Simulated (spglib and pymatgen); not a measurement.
**Zr2Ga3Cu in Cm**

Space group Cm (No. 8); a = 9.907 Å, b = 4.127 Å, c = 6.586 Å, α = γ = 90.00°, β = 131.50°

```json
[
 {"atom": "Zr", "site": "2a", "symmetry": "m", "x": "0.4597", "y": "0.0000", "z": "0.2025"},
 {"atom": "Zr", "site": "2a", "symmetry": "m", "x": "0.0437", "y": "0.5000", "z": "0.7910"},
 {"atom": "Ga", "site": "2a", "symmetry": "m", "x": "0.1497", "y": "0.0000", "z": "0.6158"},
 {"atom": "Ga", "site": "2a", "symmetry": "m", "x": "0.1738", "y": "0.0000", "z": "0.2072"},
 {"atom": "Ga", "site": "2a", "symmetry": "m", "x": "0.3397", "y": "0.5000", "z": "0.7953"},
 {"atom": "Cu", "site": "2a", "symmetry": "m", "x": "0.3335", "y": "0.5000", "z": "0.3882"}
]
```

Expand the sites to the full conventional cell.

12 atoms, in fractional coordinates:

```tsv
atom	x	y	z
Zr	0.4597	0.0000	0.2025
Zr	0.9597	0.5000	0.2025
Zr	0.0437	0.5000	0.7910
Zr	0.5437	0.0000	0.7910
Ga	0.1497	0.0000	0.6158
Ga	0.6497	0.5000	0.6158
Ga	0.1738	0.0000	0.2072
Ga	0.6738	0.5000	0.2072
Ga	0.3397	0.5000	0.7953
Ga	0.8397	0.0000	0.7953
Cu	0.3335	0.5000	0.3882
Cu	0.8335	0.0000	0.3882
```

The structure is the DFT-relaxed one (GGA, GGA+U or r2SCAN) of Materials Project entry mp-1215639. Worked out with spglib and pymatgen to 0.01 Å.
